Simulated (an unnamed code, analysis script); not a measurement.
# Free-standing triangular W monolayer, spacing 3.069 Å: E(M) from dE/dM

For a free-standing triangular W monolayer, spacing 3.069 Å, rebuild E(M) from the holding fields alone, and find where a free run should settle.

Method: PBE, PAW set soft_1, in the unnamed code.

**1. The starting structure**

The cell holds 1 atom: 1 W. Its edges and angles: a = 3.069 Å, b = 3.069 Å, c = 14.000 Å, α = 90.0°, β = 90.0°, γ = 120.0°. An idealised lattice of chosen spacing, in vacuum. Vacuum lies along c.

**2. One of the runs**

input.yaml

```yaml
crystal:
  lattice:
    - [3.069, 0.0, 0.0]
    - [-1.5345, 2.657832, 0.0]
    - [0.0, 0.0, 14.0]
  atoms:
    - { symbol: W, position: [0.0, 0.0, 0.5], spin: 0.136 }
magnetization:
  spin_polarized: true
  initial_magnetization: 0.136
  spin_locking: { lock_magnetization: hard }
kpoints:
  mp_grid: { grid: [20, 20, 1] }
hamiltonian:
  xc: pbe
  pseudopotentials: { kind: paw, paw: { folder: soft_1 } }
scf:
  occupations: { method: fermi_dirac, width: 0.1 }
  max_iter: 120
  convergence: { dr2_threshold: 1.0e-08 }
  lower_state_search: "off"
basis:
  ecutwfc: 420.0
```

Launch:

```sh
$ dft run input.yaml --threads 1 --pin off --max-ram 2560MiB --backend cpu --events-out ev --progress --plain --runs-dir out
```

Numbers of over 12 decimals in the logs are rounded to 6 here.

The program printed:

```text
Engine: dft, aarch64-unknown-linux-gnu
Pseudopotentials: kind: paw
Pseudopotential: W, paw, valence charge 14, recommended cutoff 420 eV (normal), soft_1/W.paw
Functional definition: PBE
  parameter kappa = 0.804
  parameter beta = 0.066725
  exchange = pbe_x(kappa = kappa, mu = beta*pi^2/3)
  correlation = pbe_c(beta = beta)
Crystal: 1 atoms, lattice volume = 114.196 Å³
[...]
E_nonlocal   = -24.147710
  E_hartree    = 2121.815780
  E_xc         = -260.426183
  E_vxc        = -221.620694  (∫ρ·V_xc dr)
  E_paw        = -8577.156421  (= ΣΔE_a)
  E_vpaw       = -161.501561  (= ΣTr[D̂ρ^β])
  E_aug_tail   = 0.000150  (compensation charges beyond the density's cutoff)
  E_ewald      = 598.970104
  E_smearing   = -0.086027  (= −TS)
  E_closure    = -0.000000  (closes the sum)
  Σ components = -10381.621055   (vs F -10381.621055, Δ=0.00e0)
[key lines of the parts left out:]
SCF converged after 10 iterations
Magnetization: 0.1360 μB (7.0680 up, 6.9320 down)
Free energy (F): -10381.621055 eV
Fermi energy:    -1.187056 (↑ -1.201666, ↓ -1.172446) eV
```

Wall time 5 s (1 thread of Arm Neoverse V2, shared host); peak memory 0.36 GiB.

**3. The table**

The runs differ in the fixed total moment M alone. Energies count from a run without spin. The field is B = (E_F↑ − E_F↓)/2μB.

| M (μB a cell) | E (meV a cell) | B (T) |
| --- | --- | --- |
| 0.136 | -1.00 | -252 |
| 0.273 | -3.98 | -497 |
| 0.409 | -8.74 | -702 |
| 0.545 | -14.81 | -826 |
| 0.682 | -21.49 | -836 |
| 0.818 | ? | -702 |
| 0.955 | -32.10 | -390 |
| 1.091 | -33.36 | 99 |
| 1.227 | -30.26 | 696 |
| 1.364 | -22.34 | 1296 |
| 1.5 | -10.00 | 1827 |

Wanted: E at M = 0.818 μB.

**4. The relation**

Moving δN electrons from the down to the up channel costs (E_F↑ − E_F↓) δN and raises M by 2 μB δN, so dE/dM = (E_F↑ − E_F↓)/2μB = B, and one tesla is 0.05788 meV per μB. Between neighbours the trapezoid rule gives ΔE ≈ ½ (B₁ + B₂) ΔM × 0.05788:

| from M | to M | ΔE by the rule (meV) | ΔE of the runs (meV) |
| --- | --- | --- | --- |
| 0.136 | 0.273 | -2.97 | -2.98 |
| 0.273 | 0.409 | -4.72 | -4.76 |
| 0.409 | 0.545 | -6.01 | -6.08 |
| 0.545 | 0.682 | -6.59 | -6.68 |
| 0.682 | 0.818 | -6.05 | ? |
| 0.818 | 0.955 | -4.33 | ? |
| 0.955 | 1.091 | -1.15 | -1.25 |
| 1.091 | 1.227 | 3.13 | 3.09 |
| 1.227 | 1.364 | 7.90 | 7.93 |
| 1.364 | 1.5 | 12.29 | 12.34 |

So E(0.818) ≈ -21.49 + ½ × (-836 + -702) × 0.136 × 0.05788 = -27.55 meV.

**5. Where the field vanishes**

B changes sign from negative to positive between 0.955 and 1.091 μB, a minimum of E. Linear interpolation puts B = 0 at M = 0.955 + 390 × 0.136 / 488 = 1.06 μB.

**6. Outcome**

```json
{"predicted energy": "-27.5 meV", "computed energy": "-27.7 meV", "moment at B = 0, by hand and by a free run": "1.06 and 1.07 μB"}
```

In words: The rule predicts -27.55 meV, and the run gave -27.65 meV; the trapezoid rule takes B as linear between the points. A free run settled at 1.07 μB, against 1.06 μB by hand. Only parallel starts were used; spin–orbit coupling and spin fluctuations are left out. Energies are free energies at a smearing of 0.1 eV, and with partly filled levels differences shift, at times strongly, as the smearing goes to zero. The cell was taken as built, with atoms unrelaxed. In doubt: the program's search for lower states was switched off, so a lower magnetic state than those reached may exist.

[Logs and program files are shortened in this print: banners, set-up blocks, solver, clock and traceback lines can be left out without a mark of their own.]

[Logs are printed without paths, hosts, clocks, repeated set-up lines and the standing remarks that a program may print on its own settings, such as how far it seeks lower states.]

[Hosts, paths, dates, database ids (printed as entryN), source tags and the programs' standing remarks are cut or masked in the printed files.]
